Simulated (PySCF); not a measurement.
Gas-phase reaction: 2 SiHF2 + SiF4 = 3 SiF2 + 2 HF

Energies from PySCF (xtb for GFN2), thermal terms from the rigid-rotor harmonic-oscillator model, ideal gas at 1 bar. † marks an energy on the PBE0/def2-TZVP geometry and frequencies; other levels use their own. CCSD(T) freezes the core. 6-31G* has spherical d functions here. Open shells (unrestricted): SiHF2 (multiplicity 2); the rest are closed-shell singlets. GFN2 has no spin-polarisation term. B3LYP is the form with VWN-RPA correlation. SiHF2: computed as isolated molecules; such fragments, hydroxides, amides, oligomers or adducts are transient or little studied in the gas. CCSD(T) isn't extrapolated to the basis-set limit; its ΔH°(298 K) is 309.3 kJ in def2-SVP and 348.4 kJ in def2-TZVPP. The harmonic model lacks anharmonicity and excited electronic states, which grow with temperature; levels with a mode under 35 cm⁻¹ are left out.

| level | ΔE electronic, kJ | ΔH°(298 K), kJ | ΔS°(298 K), J/K | ΔG°(600 K), kJ |
|---|---|---|---|---|
| B3LYP/6-31G* | 405 | 400 | 291 | 224 |
| CCSD(T)/def2-TZVPP† | 352 | 348 | 290 | 174 |
| GFN2-xTB | 432 | 425 | 271 | 262 |
| HF/6-31G* | 502 | 496 | 292 | 319 |
| HF/def2-TZVP† | 497 | 493 | 290 | 319 |
| M06-2X/def2-TZVP† | 393 | 389 | 290 | 214 |
| PBE/def2-TZVP† | 339 | 336 | 290 | 161 |
| PBE0/def2-SVP† | 364 | 360 | 290 | 185 |
| ωB97M-V/def2-TZVP† | 323 | 320 | 290 | 145 |
ΔH° is lowest at ωB97M-V/def2-TZVP† and highest at HF/6-31G*. No reference value is set beside these.
